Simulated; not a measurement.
**Al(111): modes of surface species**

Aim: bond lengths and vibrational modes of species bound on Al(111).

Method: DFT PBE, scalar-relativistic, plane waves, PAW; PAW set soft_1.

**1. The bulk crystal behind the slab**

Symmetry: Fm-3m, No. 225, cubic system. The conventional cell has a = 4.040 Å, b = 4.040 Å, c = 4.040 Å, α = 90.00°, β = 90.00°, γ = 90.00°. Al has 12 Al at 2.86 Å nearest.

**2. Relaxation of the host**

The host crystal is relaxed at the same level, and its volume sets the scale of the cells that follow.

Contents of input.yaml:

```yaml
crystal:
  lattice:
    - [0.0, 2.02, 2.02]
    - [2.02, 0.0, 2.02]
    - [2.02, 2.02, 0.0]
  atoms:
    - { symbol: Al, position: [0.0, 0.0, 0.0] }
kpoints:
  mp_grid: { grid: [22, 22, 22] }
hamiltonian:
  xc: pbe
  pseudopotentials: { kind: paw, paw: { folder: soft_1 } }
scf:
  occupations: { method: methfessel_paxton, width: 0.15 }
output:
  forces: true
  stress: true
  eigenvalues: true
relax:
  adjacent_minimum: "off"
  f_tol: 0.002
  max_steps: 60
  cell: { stress_tol: 0.02 }
```

Run with:

```
> dft run input.yaml --threads 8 --pin off --max-ram 20480MiB --backend cpu --events-out ev --progress --plain --runs-dir out
```

Numbers of over 12 decimals in the logs are rounded to 6 here.

What it wrote:

```text
The last accepted step is kept in <dir> (removed where the run ends without a failure and the disk answers)
Engine: dft, aarch64-unknown-linux-gnu
Pseudopotentials: kind: paw
Pseudopotential: Al, paw, valence charge 3, recommended cutoff 420 eV (normal), soft_1/Al.paw
Functional definition: PBE
  parameter kappa = 0.804
  parameter beta = 0.066725
  exchange = pbe_x(kappa = kappa, mu = beta*pi^2/3)
[...]
k-point 327: bands = ["6.7322", "7.4873", "7.9762", "9.2070", "22.5996", "23.8902"]
--- Relaxed structure (2 steps of the walk, 2 accepted, 1 SCFs on fresh bases) ---
  F+E_penalty+E_count = -537.50490789 eV   max|allowed force component| = 0.000e0 eV/Å   (the final SCF, on the basis selected at the relaxed cell)
  cell:  # Å, volume = 16.4953 Å³
    - [0, 2.020427, 2.020427]
    - [2.020427, 0, 2.020427]
    - [2.020427, 2.020427, 0]
  atoms:
    - { symbol: Al, position: [0.0, 0.0, 0.0] }
[key lines of the parts left out:]
SCF converged after 2 iterations
Free energy (F): -537.504908 eV
Fermi energy:    7.900573 eV
P = ⅓ Tr σ = -0.0053 GPa (-0.053 kbar)
```

The job ended after 2 s (8 threads of Arm Neoverse N1, shared host; peak memory 0.31 GiB).

Little changed from the start: no atom moved by 0.005 Å and no cell edge by 0.1 %.

This step gave:

| Quantity | Value |
| --- | --- |
| pressure | -0.005259 GPa |
| volume per atom | 16.50 Å³ |
| gap on the k-mesh | 0 eV |

The forces vanish by symmetry.

**3. Relaxation in the fixed cell: N at the fcc hollow site, 1 monolayer**

The slab carries N at the fcc hollow site, 1 monolayer. Its plane takes the lattice constant of the bulk relaxed at this level. The lowest layers are held, and the other atoms relax. The program lengthens the typed cell of 23.3 Å along the normal to 40.5 Å, as its cut-off of the electrostatics needs, and moves no atom.

System of this step: N at the fcc hollow site, 1 monolayer on Al(111). The cell holds 5 atoms: 4 Al and 1 N. Cell: a = 2.857 Å, b = 2.857 Å, c = 40.488 Å, α = 90.0°, β = 90.0°, γ = 60.0°. It derives from Al. Vacuum lies along c.

Contents of input.yaml:

```yaml
crystal:
  lattice:
    - [2.8573139551, 0.0, 0.0]
    - [1.4286619786, 2.4745030397, 0.0]
    - [0.0, 0.0, 23.3473949766]
  atoms:
    - { symbol: Al, position: [0.0, 0.0, 0.321303] }
    - { symbol: Al, position: [0.333333, 0.333333, 0.421228] }
    - { symbol: Al, position: [0.666667, 0.666667, 0.521153] }
    - { symbol: Al, position: [0.0, 0.0, 0.621078] }
    - { symbol: "N", position: [0.333333, 0.333333, 0.678697] }
  periodic: [true, true, false]
kpoints:
  mp_grid: { grid: [12, 12, 1] }
hamiltonian:
  xc: pbe
  pseudopotentials: { kind: paw, paw: { folder: soft_1 } }
scf:
  occupations: { method: methfessel_paxton, width: 0.15 }
output:
  forces: true
  eigenvalues: true
relax:
  adjacent_minimum: "off"
  f_tol: 0.003
  max_steps: 120
  constraints: [{ sites: [0, 1] }]
```

What it wrote:

```text
Warning: crystal.periodic: the lattice vector that does not repeat stood 0.000° off the slab's normal, 23.347 Å along it as the deck builds it. The run solves the slab on a vector along the normal, 40.488 Å long, with every atom where it was (on the deck's vector they left 15.00 Å outside them, and the widest stretch free of ions among them is 2.33 Å). A fractional position that the run reports is one of the run's ce [...]
Warning: the atoms were moved onto the symmetric positions of the space group found under crystal.symmetry.tolerance 1.0e-5 (fractional; no operation is sought that the atoms, as they stand in a round, miss by more than twice it, and no atom is moved by as much as it), and the run uses the moved positions. Before a round's move an operation carried an atom to 3.43e-6 Å from where it should land, the largest such dist [...]
[...]
crystal.periodic: the lattice vector that does not repeat stood 0.000° off the slab's normal, 23.347 Å along it as the deck builds it. The run solves the slab on a vector along the normal, 40.488 Å long, with every atom where it was (on the deck's vector they left 15.00 Å outside them, and the widest stretch free of ions among them is 2.33 Å). A fractional position that the run reports is one of the run's cell, which [...]
[...]
Crystal: 5 atoms, lattice volume = 286.271 Å³
Basis set: ecut = 420 eV, 5619 PW (Γ), exchange–correlation on 40×40×576 points (8 copies of the dense FFT grid, shifted against one another)
Bands: 14, of which v1, the nominal top of the filled ones, is band 9 counted from 1 (8 counted from 0)
Symmetry: 6 space group operations
[...]
k-points: 19 of 144 (time reversal used)
[...]
SCF iter   1: F=—  HF=-2534.490991 eV  |F-HF|=—  |Δ(HF+E_count)|=         —  Δρ=5.39e-2  dr2=1.12e2  ethr=3.10e-3  ⟨swp⟩=12.3  Hψ=2857  notcnv=0
[...]
SCF iter  14: F=-2531.551139 eV  HF=-2531.551139 eV  |F-HF|=1.76e-7  |Δ(HF+E_count)|=   1.45e-7  S|Δr|=    0.00e0  Δρ=3.49e-6  dr2=2.18e-7  ethr=1.32e-9  ⟨swp⟩=14.0  Hψ=2438  notcnv=0
SCF 1 converged in 14 iterations: F = -2531.551139 eV  dr2 = 2.18e-7
[...]
relax step   1: F+E_penalty+E_count = -2531.55113894 eV  Δ(F+E_penalty+E_count) = +0.000e0 eV  max|allowed force component| = 3.942e0 eV/Å  Δτ_max = 0.0000 Å  (14 SCF iters, dr2 threshold 2.25e-7 eV, accepted)
[...]
SCF iter   1: F=—  HF=-2532.845030 eV  |F-HF|=—  |Δ(HF+E_count)|=         —  Δρ=2.64e-2  dr2=1.89e1  ethr=3.10e-3  ⟨swp⟩=5.2  Hψ=1248  notcnv=0  defer=11
[...]
SCF iter   6: F=-2532.432182 eV  HF=-2532.432214 eV  |F-HF|=3.23e-5  |Δ(HF+E_count)|=   2.77e-5  S|Δr|=    0.00e0  Δρ=5.78e-5  dr2=4.31e-5  ethr=5.88e-7  ⟨swp⟩=13.9  Hψ=2470  notcnv=0
SCF 2 converged in 6 iterations: F = -2532.432182 eV  dr2 = 4.31e-5
[...]
relax step   2: F+E_penalty+E_count = -2532.43218189 eV  Δ(F+E_penalty+E_count) = -8.810e-1 eV  max|allowed force component| = 3.662e0 eV/Å  Δτ_max = 0.1909 Å  (6 SCF iters, dr2 threshold 1.00e-4 eV, accepted)
SCF iter   1: F=—  HF=-2534.445388 eV  |F-HF|=—  |Δ(HF+E_count)|=         —  Δρ=2.86e-2  dr2=1.04e1  ethr=3.10e-3  ⟨swp⟩=7.1  Hψ=1657  notcnv=0  defer=11
[...]
SCF iter  10: F=-2533.600490 eV  HF=-2533.600531 eV  |F-HF|=4.04e-5  |Δ(HF+E_count)|=   7.56e-6  S|Δr|=    0.00e0  Δρ=2.61e-5  dr2=4.13e-5  ethr=5.88e-7  ⟨swp⟩=13.4  Hψ=2177  notcnv=0
SCF 3 converged in 10 iterations: F = -2533.600490 eV  dr2 = 4.13e-5
[...]
relax step   3: F+E_penalty+E_count = -2533.60049007 eV  Δ(F+E_penalty+E_count) = -1.168e0 eV  max|allowed force component| = 2.161e0 eV/Å  Δτ_max = 0.1950 Å  (10 SCF iters, dr2 threshold 1.00e-4 eV, accepted)
[...]
relax step   4: F+E_penalty+E_count = -2534.03569531 eV  Δ(F+E_penalty+E_count) = -4.352e-1 eV  max|allowed force component| = 3.821e-1 eV/Å  Δτ_max = 0.1709 Å  (6 SCF iters, dr2 threshold 1.00e-4 eV, accepted)
[...]
relax step   5: F+E_penalty+E_count = -2534.04901310 eV  Δ(F+E_penalty+E_count) = -1.332e-2 eV  max|allowed force component| = 1.960e-1 eV/Å  Δτ_max = 0.1932 Å  (10 SCF iters, dr2 threshold 9.12e-6 eV, accepted)
[...]
relax step   6: F+E_penalty+E_count = -2534.06024688 eV  Δ(F+E_penalty+E_count) = -1.123e-2 eV  max|allowed force component| = 6.636e-2 eV/Å  Δτ_max = 0.0674 Å  (7 SCF iters, dr2 threshold 2.40e-6 eV, accepted)
[...]
relax step   7: F+E_penalty+E_count = -2534.06177212 eV  Δ(F+E_penalty+E_count) = -1.525e-3 eV  max|allowed force component| = 2.439e-2 eV/Å  Δτ_max = 0.0301 Å  (9 SCF iters, dr2 threshold 5.05e-7 eV, accepted)
[...]
relax step   8: F+E_penalty+E_count = -2534.06189066 eV  Δ(F+E_penalty+E_count) = -1.185e-4 eV  max|allowed force component| = 1.146e-3 eV/Å  Δτ_max = 0.0131 Å  (9 SCF iters, dr2 threshold 6.82e-8 eV, accepted)
[...]
relax step   9: F+E_penalty+E_count = -2534.06189065 eV  Δ(F+E_penalty+E_count) = +7.594e-11 eV  max|allowed force component| = 1.149e-3 eV/Å  Δτ_max = 0.0000 Å  (5 SCF iters, accepted)
SCF iter   1: F=—  HF=-2534.061921 eV  |F-HF|=—  |Δ(HF+E_count)|=         —  Δρ=3.03e-4  dr2=4.26e-4  ethr=3.85e-5  ⟨swp⟩=2.6  Hψ=692  notcnv=0
[...]
SCF iter   8: F=-2534.061893 eV  HF=-2534.061893 eV  |F-HF|=5.63e-10  |Δ(HF+E_count)|=   4.07e-9  S|Δr|=    0.00e0  Δρ=3.74e-8  dr2=1.24e-11  ethr=1.35e-12  ⟨swp⟩=3.7  Hψ=977  notcnv=0
SCF 10 converged in 8 iterations: F = -2534.061893 eV  dr2 = 1.24e-11
relax step  10: F+E_penalty+E_count = -2534.06189276 eV  Δ(F+E_penalty+E_count) = -2.107e-6 eV  max|allowed force component| = 5.120e-4 eV/Å  Δτ_max = 0.0045 Å  (8 SCF iters, accepted)
SCF converged after 8 iterations
[...]
Free energy (F): -2534.061893 eV
[...]
Internal energy: -2534.058203 eV  (E = F + TS)
E sigma→0 (E₀):  -2534.060970 eV
Entropy (-TS):   -0.003690 eV (-0.738 meV/atom)
Fermi energy:    -4.782306 eV
[...]
--- Forces (eV/Å), atoms counted from 1 ---
  atom   1  Al    -0.00000000    -0.00000000     0.01967199
  atom   2  Al    -0.00000000    -0.00000000    -0.01990309
  atom   3  Al     0.00000000     0.00000000     0.00035615
  atom   4  Al    -0.00000000    -0.00000000    -0.00051203
  atom   5  N      0.00000000     0.00000000     0.00038919
  max |Σ_I F_I| component: 2.21e-6 eV/Å
--- Band table (eV; the first three rows and the last of 19) ---
  k-point 0: bands = [... 5 lower, -7.2422, -6.0407, -6.0407, -4.2166, -1.7376 (-1.7378°), -0.6533, 0.0122, 0.5525, ... 1 higher]
  k-point 1: bands = [... 5 lower, -7.1166, -6.4271, -6.0989, -4.0479, -1.5598 (-1.5600°), -0.4764, 0.1849, 0.6979, ... 1 higher]
  k-point 2: bands = [... 5 lower, -7.4218, -6.6630, -6.2524, -3.6021, -1.0920 (-1.0921°), 0.0105, 0.6263, 0.8470, ... 1 higher]
  k-point 18: bands = [... 5 lower, -7.4275, -6.4757, -5.8422, -5.6878, -5.5993, -3.4206, -3.2826, -2.7296, ... 1 higher]
  ° read free of the cell's end (the report's vacuum.weakly_bound_levels)
--- Relaxed structure (10 steps of the walk, 10 accepted, 0 SCFs on fresh bases) ---
  F+E_penalty+E_count = -2534.06189276 eV   max|allowed force component| = 5.120e-4 eV/Å
  cell:  # Å, volume = 286.2707 Å³
    - [2.857312, -2.887357563674125e-6, 0.0]
    - [1.428658, 2.474503, 0.0]
    - [0.0, 0.0, 40.488438]
  atoms:
    - { symbol: Al, position: [-2.5905205672572293e-17, -1.9243847407788856e-17, 0.185277] }
    - { symbol: Al, position: [0.333333, 0.333333, 0.242898] }
    - { symbol: Al, position: [0.666667, 0.666667, 0.300179] }
[...]
- { symbol: N, position: [0.333333, 0.333333, 0.381274] }
```

It took 29 s on 8 threads; peak memory 0.67 GiB; 3.6 min of CPU time.

This run has no spin polarisation although its electron count is odd.

Step by step:

| step | energy less that of the first step (eV) | largest force component (eV/Å) |
| --- | --- | --- |
| 1 | 0.0000 | 3.9418 |
| 2 | -0.8810 | 3.6617 |
| 3 | -2.0494 | 2.1612 |
| 4 | -2.4846 | 0.3821 |
| 5 | -2.4979 | 0.1960 |
| 6 | -2.5091 | 0.0664 |
| 7 | -2.5106 | 0.0244 |
| 8 | -2.5108 | 0.0011 |
| 9 | -2.5108 | 0.0011 |
| 10 | -2.5108 | 0.0005 |

The run keeps the 6 symmetry operations that it works with, so distortions that break them were not tested.

The atoms that moved most (Å):

| atom | dx | dy | dz | length |
| --- | --- | --- | --- | --- |
| Al4 | 0.000 | 0.000 | 0.673 | 0.673 |
| N5 | 0.000 | 0.000 | -0.409 | 0.409 |
| Al3 | 0.000 | 0.000 | -0.014 | 0.014 |

Final coordinates:

```xyz
5
Lattice="2.8573 0.0000 0.0000 1.4287 2.4745 0.0000 0.0000 0.0000 40.4884" Properties=species:S:1:pos:R:3
Al    0.0000    0.0000    7.5016
Al    1.4287    0.8248    9.8346
Al    2.8573    1.6497   12.1538
Al    0.0000    0.0000   15.1737
N     1.4287    0.8248   15.4372
```

The largest force component left on a free atom is 0.51 meV/Å.

**4. Modes of the chosen sites: N at the fcc hollow site, 1 monolayer**

Only 2 sites are displaced (1 Al and 1 N), with their periodic images, and all others stay at rest. This gives the modes that are localised on these sites for less work than the whole matrix.

input.yaml, the sections that differ from step 3:

```yaml
crystal:
  lattice:
    - [2.8573119736, -2.8874e-06, 0.0]
    - [1.4286584873, 2.474503312, 0.0]
    - [0.0, 0.0, 40.4884377605]
  atoms:
    - { symbol: Al, position: [0.0, 0.0, 0.1852772906] }
    - { symbol: Al, position: [0.3333333333, 0.3333333333, 0.2428983936] }
    - { symbol: Al, position: [0.6666666667, 0.6666666667, 0.3001792363] }
    - { symbol: Al, position: [0.0, 0.0, 0.374767467] }
    - { symbol: "N", position: [0.3333333333, 0.3333333333, 0.3812735211] }
  periodic: [true, true, false]
output:
  eigenvalues: true
phonons:
  method: fd
  supercell: [1, 1, 1]
  displaced_sites: [3, 4]
  rigid_motions: translations
# kpoints, hamiltonian, scf: as in step 3
# relax: removed
```

What it wrote:

```text
[...]
Crystal: 5 atoms, lattice volume = 286.271 Å³
Basis set: ecut = 420 eV, 5619 PW (Γ), exchange–correlation on 40×40×576 points (8 copies of the dense FFT grid, shifted against one another)
Bands: 14, of which v1, the nominal top of the filled ones, is band 9 counted from 1 (8 counted from 0)
Symmetry: 6 space group operations
k-points: 19 of 144 (time reversal used)
[...]
SCF iter   1: F=—  HF=-2539.581081 eV  |F-HF|=—  |Δ(HF+E_count)|=         —  Δρ=6.54e-2  dr2=2.50e1  ethr=3.10e-3  ⟨swp⟩=12.6  Hψ=2993  notcnv=0
[...]
SCF iter  14: F=-2534.061893 eV  HF=-2534.061893 eV  |F-HF|=1.15e-10  |Δ(HF+E_count)|=   2.45e-9  S|Δr|=    0.00e0  Δρ=3.19e-8  dr2=9.79e-12  ethr=1.00e-12  ⟨swp⟩=18.2  Hψ=2818  notcnv=0
SCF 1 converged in 14 iterations: F = -2534.061893 eV  dr2 = 9.79e-12
[...]
Symmetry: 2 space group operations
k-points: 43 of 144 (time reversal used)
[...]
SCF iter   8: F=-2534.061792 eV  HF=-2534.061792 eV  |F-HF|=6.91e-11  |Δ(HF+E_count)|=  4.53e-10  S|Δr|=    0.00e0  Δρ=3.66e-8  dr2=3.87e-12  ethr=1.00e-12  ⟨swp⟩=8.8  Hψ=3457  notcnv=0
SCF 2 converged in 8 iterations: F = -2534.061792 eV  dr2 = 3.87e-12
[...]
SCF iter   6: F=-2534.061794 eV  HF=-2534.061794 eV  |F-HF|=9.82e-11  |Δ(HF+E_count)|=  1.82e-11  S|Δr|=    0.00e0  Δρ=1.46e-8  dr2=7.13e-13  ethr=1.00e-12  ⟨swp⟩=8.4  Hψ=3282  notcnv=0
SCF 3 converged in 6 iterations: F = -2534.061794 eV  dr2 = 7.13e-13
[...]
SCF iter   8: F=-2534.061793 eV  HF=-2534.061793 eV  |F-HF|=6.96e-11  |Δ(HF+E_count)|=   2.68e-9  S|Δr|=    0.00e0  Δρ=2.70e-8  dr2=4.74e-12  ethr=1.00e-12  ⟨swp⟩=9.2  Hψ=3644  notcnv=0
SCF 4 converged in 8 iterations: F = -2534.061793 eV  dr2 = 4.74e-12
[...]
SCF iter   6: F=-2534.061792 eV  HF=-2534.061792 eV  |F-HF|=3.41e-11  |Δ(HF+E_count)|=  1.46e-10  S|Δr|=    0.00e0  Δρ=1.60e-8  dr2=1.01e-12  ethr=1.00e-12  ⟨swp⟩=7.9  Hψ=3146  notcnv=0
SCF 5 converged in 6 iterations: F = -2534.061792 eV  dr2 = 1.01e-12
SCF converged after 14 iterations
[...]
Free energy (F): -2534.061893 eV
[...]
Internal energy: -2534.058203 eV  (E = F + TS)
E sigma→0 (E₀):  -2534.060970 eV
Entropy (-TS):   -0.003690 eV (-0.738 meV/atom)
Fermi energy:    -4.782308 eV
[...]
--- Forces (eV/Å), atoms counted from 1 ---
  atom   1  Al    -0.00000000     0.00000000     0.01967039
  atom   2  Al     0.00000000    -0.00000000    -0.01990221
  atom   3  Al     0.00000000    -0.00000000     0.00035708
  atom   4  Al     0.00000000     0.00000000    -0.00051106
  atom   5  N      0.00000000    -0.00000000     0.00038761
  max |Σ_I F_I| component: 1.81e-6 eV/Å
--- Band table (eV; the first three rows and the last of 19) ---
  k-point 0: bands = [... 5 lower, -7.2422, -6.0407, -6.0407, -4.2166, -1.7377 (-1.7378°), -0.6535, 0.0119, 0.5524, ... 1 higher]
  k-point 1: bands = [... 5 lower, -7.1166, -6.4271, -6.0989, -4.0479, -1.5598 (-1.5600°), -0.4765, 0.1846, 0.6977, ... 1 higher]
  k-point 2: bands = [... 5 lower, -7.4218, -6.6630, -6.2524, -3.6021, -1.0920 (-1.0921°), 0.0103, 0.6261, 0.8469, ... 1 higher]
  k-point 18: bands = [... 5 lower, -7.4275, -6.4757, -5.8422, -5.6878, -5.5993, -3.4206, -3.2826, -2.7296, ... 1 higher]
  ° read free of the cell's end (the report's vacuum.weakly_bound_levels)
--- Phonons: 4 displaced members + reference (amplitude 0.0025 Å, Σ member SCF iterations 28) ---
  symmetry images taken by strict's conditions (phonons.symmetry_images: auto; settled by no image being taken that strict refuses)
  force constants formed among 2 of 5 sites (Al 3, N 4); the other 3 at rest. The modes move the named sites alone.
  the frequencies, the zero-point energy and the sums are of the block with the acoustic sum rule laid on its rows. Row sums over every site: 9.1e-4 eV/Å² at the most
  transpose residual: 5.3e-4 eV/Å²
  largest component of a force at the reference: 5.1e-4 eV/Å on a named site, 2.0e-2 eV/Å on a site at rest
  frequencies among the named sites at Γ of the cell (cm⁻¹): 15.48 15.48 47.46 281.12 1172.31 1172.31
  unstable modes among the named sites: 0
  frequencies as built, with no sum rule (cm⁻¹): 15.58 15.58 47.45 281.14 1172.31 1172.31
  zero-point energy: 0.167637 eV/cell   skipped modes (ω ≤ 0): 0
  not written: the harmonic force-constant file, the file of eigenvectors (these modes' are written with the force constants), the density of states and the dispersion, which are of every site
```

Wall time 19 s (8 threads); peak memory 0.68 GiB.

In the SCF lines HF is the Harris–Foulkes energy and dr2 the Hartree energy of the density residual, in eV; the loop may stop once dr2 is under the threshold and the program's other checks hold. Hψ counts applications of the Hamiltonian.

The other atoms of the cell are at rest; shares are of the kinetic energy, a minus sign marks an imaginary mode, and where like sites share a mode the one named is one choice of several. Modes of the displaced sites:

| mode | frequency (cm⁻¹) | share of Al (%) | share of N (%) | site with the largest share | its share (%) |
| --- | --- | --- | --- | --- | --- |
| 1 | 15.5 | 66 | 34 | Al4 | 66 |
| 2 | 15.5 | 66 | 34 | Al4 | 66 |
| 3 | 47.5 | 76 | 24 | Al4 | 76 |
| 4 | 281.1 | 24 | 76 | N5 | 76 |
| 5 | 1172.3 | 34 | 66 | N5 | 66 |
| 6 | 1172.3 | 34 | 66 | N5 | 66 |

The same force constants with another mass on the added atoms, against the natural mean mass; listed are the real modes with at least half of their motion on these atoms, followed through small steps of mass, less those that pass through avoided crossings, where the squared overlap of new and old mass-weighted patterns is under 0.8. Modes after a change of mass:

| substitution | mode | frequency (cm⁻¹) | after (cm⁻¹) | ratio |
| --- | --- | --- | --- | --- |
| 15N | 4 | 281.1 | 274.0 | 1.026 |
| 15N | 5 | 1172.3 | 1146.5 | 1.022 |
| 15N | 6 | 1172.3 | 1146.5 | 1.022 |

The highest mode of the block lies at 1172.3 cm⁻¹; the acoustic sum rule moved it by 0.0 cm⁻¹.

[end of part 1 of 2]

[Logs are printed without paths, hosts, clocks, repeated set-up lines and the standing remarks that a program may print on its own settings, such as how far it seeks lower states.]

[Hosts, paths, dates, database ids (printed as entryN), source tags and the programs' standing remarks are cut or masked in the printed files.]
